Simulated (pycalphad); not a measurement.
Source of the numbers: pycalphad with the COST 507 light-alloy database (1999); pressure 1 atm. The data set is of 1999 and partly superseded. Amounts are mole fractions of atoms.

Q: Compare equilibrium and Scheil-Gulliver solidification of Ti-8.3Mn (at.%).

A: Both start at the liquidus, 1834 K. In full equilibrium the last liquid goes at 1723 K (range 111 K), and at 1710 K the alloy holds BCC_A2. With no diffusion in the solid (Scheil-Gulliver, steps of 4 K) the liquid lasts to an invariant point at 1456 K (range 378 K), where the last 0.03 of it freezes; the solid then holds BCC_A2 0.99, BETA_TIMN 0.01.

| last step ahead of the change, T (K) | liquid left there | liquid composition there (at.%) | solids forming below it |
|---|---|---|---|
| 1834 | 1.00 | 8.3 Mn | BCC_A2 |
| 1456 | 0.03 | 38.0 Mn | BCC_A2 + BETA_TIMN |
Solids once formed stay as they are in this model, so peritectic reactions do not proceed; the changes are located to one step.

BCC_A2 is bcc.
